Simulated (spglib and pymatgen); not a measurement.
## TaP₄S₆Cl₅ in P-1

Space group P-1 (No. 2); a = 7.253 Å, b = 11.557 Å, c = 12.224 Å, α = 102.17°, β = 95.85°, γ = 104.02°

| atom | site | symmetry | x | y | z |
|---|---|---|---|---|---|
| Ta | 2i | 1 | 0.5167 | 0.2642 | 0.1482 |
| P | 2i | 1 | 0.0444 | 0.4245 | 0.7131 |
| P | 2i | 1 | 0.7482 | 0.1739 | 0.5527 |
| P | 2i | 1 | 0.0562 | 0.1994 | 0.5038 |
| P | 2i | 1 | 0.0527 | 0.1355 | 0.7636 |
| S | 2i | 1 | 0.1112 | 0.3324 | 0.8354 |
| S | 2i | 1 | 0.2362 | 0.9241 | 0.3196 |
| S | 2i | 1 | 0.1830 | 0.3915 | 0.5714 |
| S | 2i | 1 | 0.2467 | 0.6441 | 0.3609 |
| S | 2i | 1 | 0.0951 | 0.6017 | 0.7858 |
| S | 2i | 1 | 0.1907 | 0.1172 | 0.6186 |
| Cl | 2i | 1 | 0.4448 | 0.4471 | 0.1372 |
| Cl | 2i | 1 | 0.2106 | 0.1378 | 0.0930 |
| Cl | 2i | 1 | 0.6725 | 0.1148 | 0.1779 |
| Cl | 2i | 1 | 0.4909 | 0.3079 | 0.3427 |
| Cl | 2i | 1 | 0.4058 | 0.7594 | 0.0345 |

Q: List all atoms of the conventional cell.

A: 32 atoms, in fractional coordinates:

```
atom       x       y       z
----  ------  ------  ------
Ta    0.4833  0.7358  0.8518
Ta    0.5167  0.2642  0.1482
P     0.0444  0.4245  0.7131
P     0.9556  0.5755  0.2869
P     0.2518  0.8261  0.4473
P     0.7482  0.1739  0.5527
P     0.0562  0.1994  0.5038
P     0.9438  0.8006  0.4962
P     0.0527  0.1355  0.7636
P     0.9473  0.8645  0.2364
S     0.1112  0.3324  0.8354
S     0.8888  0.6676  0.1646
S     0.2362  0.9241  0.3196
S     0.7638  0.0759  0.6804
S     0.1830  0.3915  0.5714
S     0.8170  0.6085  0.4286
S     0.2467  0.6441  0.3609
S     0.7533  0.3559  0.6391
S     0.0951  0.6017  0.7858
S     0.9049  0.3983  0.2142
S     0.1907  0.1172  0.6186
S     0.8093  0.8828  0.3814
Cl    0.4448  0.4471  0.1372
Cl    0.5552  0.5529  0.8628
Cl    0.2106  0.1378  0.0930
Cl    0.7894  0.8622  0.9070
Cl    0.3275  0.8852  0.8221
Cl    0.6725  0.1148  0.1779
Cl    0.4909  0.3079  0.3427
Cl    0.5091  0.6921  0.6573
Cl    0.4058  0.7594  0.0345
Cl    0.5942  0.2406  0.9655
```

The structure is the DFT-relaxed one (GGA, GGA+U or r2SCAN) of Materials Project entry mp-557016. (spglib and pymatgen; tolerance 0.01 Å.)
